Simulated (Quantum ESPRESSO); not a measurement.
# Collinear magnetic orders of Sm3TlC with Quantum ESPRESSO

A self-consistent run ends on one state, which hangs on the start. Several orders of Sm3TlC are started in Quantum ESPRESSO and their energies compared.

Method: PBE with U = 7.5 eV on Sm f (atomic projectors); plane waves with SSSP 1.3 efficiency PBE potentials, no spin-orbit coupling, in Quantum ESPRESSO 7.5.

## Step 1: Starting point

It takes space group Pm-3m (No. 221, cubic). Conventional cell: a = 5.042 Å, b = 5.042 Å, c = 5.042 Å, α = 90.00°, β = 90.00°, γ = 90.00°. Nearest to Sm lie 2 C at 2.52 Å and 4 Tl at 3.57 Å and 8 Sm at 3.57 Å. Nearest to Tl lie 12 Sm at 3.57 Å. Nearest to C lie 6 Sm at 2.52 Å. Farther neighbours are not listed.

The cell comes from Materials Project 2023-11-01, a database of computed structures, and need not be the stable phase.

## Step 2: Start 1: ferro +++

The signs are those of the starting moments on the seeded atoms, the atoms that are given a moment.

pw.in

```
&CONTROL
  calculation = 'scf'
  prefix = 'pwscf'
  outdir = './tmp'
  pseudo_dir = './pseudo'
  disk_io = 'nowf'
/
&SYSTEM
  ibrav = 0
  celldm(1) = 8
  nat = 5
  ntyp = 3
  ecutwfc = 50
  ecutrho = 400
  nbnd = 50
  occupations = 'smearing'
  smearing = 'mv'
  degauss = 0.00999582
  nspin = 2
  starting_magnetization(1) = 0.3125
  starting_magnetization(2) = 0
  starting_magnetization(3) = 0
/
&ELECTRONS
  conv_thr = 1d-08
  electron_maxstep = 150
  mixing_beta = 0.3
/
ATOMIC_SPECIES
Sm    150.3600 Sm.paw.z_16.atompaw.wentzcovitch.v1.2.upf
Tl    204.3800 Tl_pbe_v1.2.uspp.F.UPF
C      12.0110 C.pbe-n-kjpaw_psl.1.0.0.UPF
CELL_PARAMETERS alat
   1.1910184377073    0.0000000000000    0.0000000000000
   0.0000000000000    1.1910184377073    0.0000000000000
   0.0000000000000    0.0000000000000    1.1910184377073
ATOMIC_POSITIONS crystal
Sm      0.5000000000    0.0000000000    0.5000000000
Sm      0.0000000000    0.5000000000    0.5000000000
Sm      0.5000000000    0.5000000000    0.0000000000
Tl      0.0000000000    0.0000000000    0.0000000000
C       0.5000000000    0.5000000000    0.5000000000
K_POINTS automatic
6 6 6 0 0 0
HUBBARD {atomic}
U Sm-4f 7.5000
```

Command:

```bash
> OMP_NUM_THREADS=1 mpirun -n 4 pw.x -nk 4 -in pw.in > pw.out
```

The log of the run:

```text
Program PWSCF v.7.5 starts

     file Sm.paw.z_16.atompaw.wentzcovitch.v1.2.upf: wavefunction(s)  6S 0P 5D 0D 4F 0F renormalized
     file C.pbe-n-kjpaw_psl.1.0.0.UPF: wavefunction(s)  2S 2P renormalized
     Message from routine setup:
     using ibrav=0 with symmetry is DISCOURAGED, use correct ibrav instead

     K-points division:     npool     =       4
     Subspace diagonalization in iterative solution of the eigenvalue problem:

     G-vector sticks info
     --------------------
     sticks:   dense  smooth     PW     G-vecs:    dense   smooth      PW
     Sum        2885    1449    421               116681    41347    6619

     Using Slab Decomposition

     bravais-lattice index     =            0
     lattice parameter (alat)  =       8.0000  a.u.
     unit-cell volume          =     865.0185 (a.u.)^3
     number of atoms/cell      =            5
     number of atomic types    =            3
     number of electrons       =        65.00
     number of Kohn-Sham states=           50
     kinetic-energy cutoff     =      50.0000  Ry
     charge density cutoff     =     400.0000  Ry
     scf convergence threshold =      1.0E-08
     mixing beta               =       0.3000
     number of iterations used =            8  plain     mixing
     Exchange-correlation= SLA  PW   PBX  PBC
                           (   1   4   3   4   0   0   0)
     Hubbard projectors: atomic
     Hubbard parameters of DFT+U (Dudarev formulation) in eV:
     U(Sm-4f) =  7.5000

     Internal variables: lda_plus_u =T, lda_plus_u_kind = 0

     Internal variables: orbital_resolved =F, hub_pot_fix =F, apply_U = F

     celldm(1)=   8.000000  celldm(2)=   0.000000  celldm(3)=   0.000000
     celldm(4)=   0.000000  celldm(5)=   0.000000  celldm(6)=   0.000000

     crystal axes: (cart. coord. in units of alat)
               a(1) = (   1.191018   0.000000   0.000000 )
               a(2) = (   0.000000   1.191018   0.000000 )
               a(3) = (   0.000000   0.000000   1.191018 )

     reciprocal axes: (cart. coord. in units 2 pi/alat)
               b(1) = (  0.839618  0.000000  0.000000 )
               b(2) = (  0.000000  0.839618  0.000000 )
               b(3) = (  0.000000  0.000000  0.839618 )

     PseudoPot. # 1 for Sm read from file:
     Sm.paw.z_16.atompaw.wentzcovitch.v1.2.upf
     Pseudo is Projector augmented-wave + core cor, Zval = 16.0
     Generated using ATOMPAW code
     Shape of augmentation charge: BESSEL
     Using radial grid of 1107 points,  8 beta functions with:
                l(1) =   0
                l(2) =   0
                l(3) =   1
                l(4) =   1
                l(5) =   2
                l(6) =   2
                l(7) =   3
                l(8) =   3
     Q(r) pseudized with 0 coefficients

     PseudoPot. # 2 for Tl read from file:
     Tl_pbe_v1.2.uspp.F.UPF
     Pseudo is Ultrasoft + core correction, Zval = 13.0
     Generated by new atomic code, or converted to UPF format
     Using radial grid of  899 points,  6 beta functions with:
                l(1) =   0
                l(2) =   0
                l(3) =   1
                l(4) =   1
                l(5) =   2
                l(6) =   2
     Q(r) pseudized with  6 coefficients,  rinner =    1.100   1.100   1.100
                                                       1.100   1.100

     PseudoPot. # 3 for C  read from file:
     C.pbe-n-kjpaw_psl.1.0.0.UPF
     Pseudo is Projector augmented-wave + core cor, Zval =  4.0
     Generated using "atomic" code by A. Dal Corso  v.5.1
     Shape of augmentation charge: PSQ
     Using radial grid of 1073 points,  4 beta functions with:
                l(1) =   0
                l(2) =   0
                l(3) =   1
                l(4) =   1
     Q(r) pseudized with 0 coefficients

     atomic species   valence    mass     pseudopotential
     Sm               16.00   150.36000     Sm( 1.00)
     Tl               13.00   204.38000     Tl( 1.00)
     C                 4.00    12.01100     C ( 1.00)

     Starting magnetic structure
     atomic species   magnetization
     Sm              0.312
     Tl              0.000
     C               0.000

     48 Sym. Ops., with inversion, found

   Cartesian axes

     site n.     atom                  positions (alat units)
         1        Sm     tau(   1) = (   0.5955092   0.0000000   0.5955092  )
         2        Sm     tau(   2) = (   0.0000000   0.5955092   0.5955092  )
         3        Sm     tau(   3) = (   0.5955092   0.5955092   0.0000000  )
         4        Tl     tau(   4) = (   0.0000000   0.0000000   0.0000000  )
         5        C      tau(   5) = (   0.5955092   0.5955092   0.5955092  )

     number of k points=    20  Marzari-Vanderbilt smearing, width (Ry)=  0.0100
                       cart. coord. in units 2pi/alat
        k(    1) = (   0.0000000   0.0000000   0.0000000), wk =   0.0046296
        k(    2) = (   0.0000000   0.0000000   0.1399363), wk =   0.0277778
        k(    3) = (   0.0000000   0.0000000   0.2798725), wk =   0.0277778
        k(    4) = (   0.0000000   0.0000000  -0.4198088), wk =   0.0138889
        k(    5) = (   0.0000000   0.1399363   0.1399363), wk =   0.0555556
        [... 15 further k-points ...]

     Dense  grid:   116681 G-vectors     FFT dimensions: (  64,  64,  64)

     Smooth grid:    41347 G-vectors     FFT dimensions: (  45,  45,  45)

     Check: negative core charge=   -0.000001
     Generating pointlists ...
     new r_m :   0.2456 (alat units)  1.9652 (a.u.) for type    1
     new r_m :   0.3474 (alat units)  2.7792 (a.u.) for type    2
     new r_m :   0.2456 (alat units)  1.9652 (a.u.) for type    3

     Initial potential from superposition of free atoms

     starting charge      64.9783, renormalised to      65.0000

     negative rho (up, down):  2.475E-02 2.495E-02

     STARTING HUBBARD OCCUPATIONS:

     =================== HUBBARD OCCUPATIONS ===================
     ------------------------ ATOM    1 ------------------------
     Tr[ns(  1)] (up, down, total) =   5.00000  0.00000  5.00000
     Atomic magnetic moment for atom   1 =   5.00000
     [... lines left out ...]
     ------------------------ ATOM    2 ------------------------
     Tr[ns(  2)] (up, down, total) =   5.00000  0.00000  5.00000
     Atomic magnetic moment for atom   2 =   5.00000
     [... lines left out ...]
     ------------------------ ATOM    3 ------------------------
     Tr[ns(  3)] (up, down, total) =   5.00000  0.00000  5.00000
     Atomic magnetic moment for atom   3 =   5.00000
     [... lines left out ...]
     Number of occupied Hubbard levels =   15.0000

     Atomic wfc used for Hubbard projectors are NOT orthogonalized

     Starting wfcs are  109 randomized atomic wfcs
     Checking if some PAW data can be deallocated...

     Self-consistent Calculation

     iteration #  1     ecut=    50.00 Ry     beta= 0.30
     Davidson diagonalization with overlap
     ethr =  1.00E-02,  avg # of iterations =  1.9

     =================== HUBBARD OCCUPATIONS ===================
     ------------------------ ATOM    1 ------------------------
     Tr[ns(  1)] (up, down, total) =   6.98294  0.01908  7.00202
     Atomic magnetic moment for atom   1 =   6.96385
     [... lines left out ...]
     ------------------------ ATOM    2 ------------------------
     Tr[ns(  2)] (up, down, total) =   6.98294  0.01908  7.00202
     Atomic magnetic moment for atom   2 =   6.96385
     [... lines left out ...]
     ------------------------ ATOM    3 ------------------------
     Tr[ns(  3)] (up, down, total) =   6.98294  0.01908  7.00202
     Atomic magnetic moment for atom   3 =   6.96385
     [... lines left out ...]
     Number of occupied Hubbard levels =   21.0061

     negative rho (up, down):  2.533E-02 2.533E-02

     total energy              =   -1973.17828397 Ry
     estimated scf accuracy    <       8.00025960 Ry

     total magnetization       =    21.00 Bohr mag/cell
     absolute magnetization    =    21.38 Bohr mag/cell

     iteration #  2     ecut=    50.00 Ry     beta= 0.30
     Davidson diagonalization with overlap
     ethr =  1.00E-02,  avg # of iterations =  3.9

     negative rho (up, down):  2.546E-02 2.539E-02

     total energy              =   -1974.19462641 Ry
     estimated scf accuracy    <       8.41977225 Ry

     total magnetization       =    13.86 Bohr mag/cell
     absolute magnetization    =    14.38 Bohr mag/cell

     iteration #  3     ecut=    50.00 Ry     beta= 0.30
     Davidson diagonalization with overlap
     ethr =  1.00E-02,  avg # of iterations =  1.4

     negative rho (up, down):  2.556E-02 2.546E-02

     total energy              =   -1975.29607953 Ry
     estimated scf accuracy    <       2.85362324 Ry

     total magnetization       =    22.52 Bohr mag/cell
     absolute magnetization    =    22.52 Bohr mag/cell

     [... further iterations left out ...]

     iteration # 33     ecut=    50.00 Ry     beta= 0.30
     Davidson diagonalization with overlap
     ethr =  5.26E-10,  avg # of iterations =  2.1

     negative rho (up, down):  2.677E-02 2.633E-02

     total energy              =   -1975.73316939 Ry
     estimated scf accuracy    <       0.00000004 Ry

     total magnetization       =    17.13 Bohr mag/cell
     absolute magnetization    =    17.95 Bohr mag/cell

     iteration # 34     ecut=    50.00 Ry     beta= 0.30
     Davidson diagonalization with overlap
     ethr =  6.12E-11,  avg # of iterations =  7.3

     negative rho (up, down):  2.677E-02 2.633E-02

     total energy              =   -1975.73316948 Ry
     estimated scf accuracy    <       0.00000002 Ry

     total magnetization       =    17.13 Bohr mag/cell
     absolute magnetization    =    17.95 Bohr mag/cell

     iteration # 35     ecut=    50.00 Ry     beta= 0.30
     Davidson diagonalization with overlap
     ethr =  3.42E-11,  avg # of iterations =  2.9

     negative rho (up, down):  2.677E-02 2.633E-02

     total energy              =   -1975.73316949 Ry
     estimated scf accuracy    <       0.00000001 Ry

     total magnetization       =    17.13 Bohr mag/cell
     absolute magnetization    =    17.95 Bohr mag/cell

     iteration # 36     ecut=    50.00 Ry     beta= 0.30
     Davidson diagonalization with overlap
     ethr =  1.76E-11,  avg # of iterations =  3.2

     negative rho (up, down):  2.677E-02 2.633E-02

     Magnetic moment per site  (integrated on atomic sphere of radius R)
     atom   1 (R=0.246)  charge= 12.4932  magn=  5.3811
     atom   2 (R=0.246)  charge= 12.4932  magn=  5.3811
     atom   3 (R=0.246)  charge= 12.4932  magn=  5.3811
     atom   4 (R=0.347)  charge= 12.3171  magn=  0.0620
     atom   5 (R=0.246)  charge=  4.0702  magn= -0.3926

     End of self-consistent calculation

     =================== HUBBARD OCCUPATIONS ===================
     ------------------------ ATOM    1 ------------------------
     Tr[ns(  1)] (up, down, total) =   5.55708  0.01879  5.57587
     Atomic magnetic moment for atom   1 =   5.53829
     [... lines left out ...]
     ------------------------ ATOM    2 ------------------------
     Tr[ns(  2)] (up, down, total) =   5.55708  0.01879  5.57587
     Atomic magnetic moment for atom   2 =   5.53829
     [... lines left out ...]
     ------------------------ ATOM    3 ------------------------
     Tr[ns(  3)] (up, down, total) =   5.55708  0.01879  5.57587
     Atomic magnetic moment for atom   3 =   5.53829
     [... lines left out ...]
     Number of occupied Hubbard levels =   16.7276

     [... lines left out ...]
     the Fermi energy is    11.9770 ev

!    total energy              =   -1975.73316949 Ry
     estimated scf accuracy    <          5.2E-10 Ry
     smearing contrib. (-TS)   =      -0.00112860 Ry
     internal energy E=F+TS    =   -1975.73204089 Ry

     The total energy is F=E-TS. E is the sum of the following terms:
     one-electron contribution =    -180.89586182 Ry
     hartree contribution      =     147.23738922 Ry
     xc contribution           =    -123.14904838 Ry
     ewald contribution        =    -466.60946285 Ry
     Hubbard energy            =       0.64554168 Ry
     one-center paw contrib.   =   -1352.96059874 Ry

     total magnetization       =    17.13 Bohr mag/cell
     absolute magnetization    =    17.95 Bohr mag/cell

     convergence has been achieved in  36 iterations

=------------------------------------------------------------------------------=
   JOB DONE.
=------------------------------------------------------------------------------=
```

Wall time 4.3 min (4 MPI ranks of Intel Xeon Platinum 8488C (Sapphire Rapids), shared host); peak memory 1.8 GiB; 17 min of CPU time.

Spin moment in the atom's sphere by atom:

| atom | spin moment in the atom's sphere (μB) |
| --- | --- |
| Sm1 | 5.38 |
| Sm2 | 5.38 |
| Sm3 | 5.38 |
| Tl4 | 0.06 |
| C5 | -0.39 |

This step gave:

| Property | Result |
| --- | --- |
| smearing term TS | 0.01536 eV |
| magnetization | 17.13 μB |
| absolute magnetization | 17.95 μB |
| final state | ferromagnetic |

(Part 1 of 2 ends here.)

[Logs and program files are shortened in this print: banners, set-up blocks, solver, clock and traceback lines can be left out without a mark of their own.]

[Logs are printed without paths, hosts, clocks, repeated set-up lines and the standing remarks that a program may print on its own settings, such as how far it seeks lower states.]

[Hosts, paths, dates, database ids (printed as entryN), source tags and the programs' standing remarks are cut or masked in the printed files.]

[Where a cell is said to come from a database of computed structures, the database is the Materials Project.]
